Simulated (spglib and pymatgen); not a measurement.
A powder of Rb₁₂Sn₂As₆O is trigonal.

Simulated powder pattern, Co Kα, λ = 1.79026 Å (kinematic, ideal powder, no thermal factors, no anomalous dispersion; the 18 strongest lines at most, above 1 %, up to 2θ = 90°):

```
2θ (°)  I/Imax (%)
------  ----------
19.54           10
26.14          5.1
30.00           10
31.45          7.9
34.00           33
34.59          100
34.78           12
40.21          6.8
45.97          7.5
49.43          7.7
49.86          6.3
53.27           24
61.22           19
64.72           25
65.08           13
67.87          4.5
85.44          6.2
88.89          8.7
```

### Question
What lattice and cell parameters give these lines?

### Answer
Centring P, a = b = 11.980 Å, c = 6.124 Å, α = β = 90.00°, γ = 120.00°. Lines: 19.54° (0 1 -1 1)+(1 0 -1 1), 26.14° (2 0 -2 1)+(0 2 -2 1), 30.00° (3 0 -3 0), 31.45° (2 1 -3 1)+(1 2 -3 1), 34.00° (0002), 34.59° (0 3 -3 1)+(3 0 -3 1), 34.78° (2 2 -4 0), 40.21° (3 1 -4 1)+(1 3 -4 1), 45.97° (3 0 -3 2)+(0 3 -3 2), 49.43° (2 2 -4 2), 49.86° (1 4 -5 1)+(4 1 -5 1), 53.27° (3 3 -6 0), 61.22° (0 3 -3 3)+(3 0 -3 3), 64.72° (3 3 -6 2), 65.08° (6 0 -6 1)+(0 6 -6 1), 67.87° (5 2 -7 1)+(2 5 -7 1), 85.44° (6 0 -6 3)+(0 6 -6 3), 88.89° (3 6 -9 1)+(6 3 -9 1). The structure behind the pattern has space group P-3m1 (No. 164); the lines alone need not fix it.

Coordinates from mp-1219774 of the Materials Project (computed, not measured). (spglib and pymatgen; tolerance 0.01 Å.)
